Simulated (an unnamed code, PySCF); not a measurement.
Gas-phase reaction (SMILES): C[Si](C)(F)F [difluoro(dimethyl)silane] + 3 [SiH4] (SiH4) → 2 C[SiH3] [methylsilane] + 2 F[SiH3]; bond separation energy.

Structures are relaxed separately at B3LYP-D3(BJ)/def2-TZVP in the unnamed code. Cores are frozen in the correlated levels unless marked. Spin-orbit coupling is left out. Non-relativistic. CBS(X,Y): correlation extrapolated as X^-3; Hartree-Fock from the larger set. [CCSD(T)-MP2]/basis is that difference in the basis named. Thermal terms are rigid-rotor harmonic-oscillator values from B3LYP-D3(BJ) frequencies (unnamed code or PySCF) at 298.15 K and 1 atm. 1 Eh = 627.5095 kcal/mol.

```
species        E, RI-MP2/CBS(cc-pV(T+d)Z,cc-pV(Q+d)Z)+[CCSD(T)-MP2]/cc-pV(T+d)Z (unnamed code) (Eh)  E, B3LYP-D3(BJ)/def2-TZVPD (unnamed code + dftd3) (Eh)  H - E (Eh)
-------------  ------------------------------------------------------------------------------  ------------------------------------------------  ----------
C[Si](C)(F)F                                                                       -568.54956                                        -569.34732     0.08775
C[SiH3]                                                                            -330.73641                                        -331.26788     0.06602
F[SiH3]                                                                            -390.71877                                        -391.27436     0.03157
[SiH4] (SiH4)                                                                      -291.46100                                        -291.91976     0.03520
```

Task: Work out ΔE and ΔH at 298.15 K at the first level, then ΔH at the second.

Result: 
1. ΔE = [2×(-330.73641) + 2×(-390.71877)] - [(-568.54956) + 3×(-291.46100)] = 0.02220 Eh = 13.9 kcal/mol at RI-MP2/CBS(cc-pV(T+d)Z,cc-pV(Q+d)Z)+[CCSD(T)-MP2]/cc-pV(T+d)Z.
2. The terms H - E add up to 0.00183 Eh, so ΔH = (0.02220 + (0.00183))×627.5095 = 15.1 kcal/mol.
3. At B3LYP-D3(BJ)/def2-TZVPD the same steps give ΔE = 13.9 and ΔH = 15.0 kcal/mol, a shift of -0.1 from the first level.
4. These values are not checked against measurement here, since the tables used lack a sound gas-phase enthalpy of formation for at least one species.
